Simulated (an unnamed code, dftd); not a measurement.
Reaction: C2H5O2+ (SMILES O=C[OH+]C) → C2H5O2+ (SMILES OC(=[OH+])C)
Each species at its own B3LYP-D3(BJ)/def2-TZVP minimum (unnamed code), one conformer.

Property: isomerisation energy (electronic), in kJ/mol. Radicals and triplets start from unrestricted determinants; spin-orbit coupling is neglected. Cores are frozen in correlated methods. Rows without X2C or -DK are non-relativistic. CBS(X,Y): correlation extrapolated as X^-3, Hartree-Fock from the larger set. A bracket is a step between two methods taken in the basis named. The functionals are non-relativistic, so their misses hold any scalar relativity. '+ core + X2C': CCSD(T) terms for core correlation (cc-pwCVTZ) and scalar relativity (cc-pVTZ-DK).

```
level                                                                            program  isomerisation energy (kJ/mol)  difference against the last row
------------------------------------------------------------------------  --------------  -----------------------------  -------------------------------
PBE/def2-TZVPD                                                                   unnamed                         -169.9                             -4.5
B3LYP-D4/def2-TZVPD                                                      unnamed + dftd4                         -163.9                              1.5
B3LYP/def2-TZVPD                                                                 unnamed                         -163.5                              1.9
CAM-B3LYP-D4/def2-TZVPD                                                  unnamed + dftd4                         -170.4                             -5.0
CCSDT(Q)/cc-pVDZ                                                                 unnamed                         -156.2                              9.2
CCSD(T)/CBS(cc-pVTZ,cc-pVQZ) + [CCSDT(Q) - CCSD(T)]/cc-pVDZ + core + X2C         unnamed                         -165.4                              0.0
```
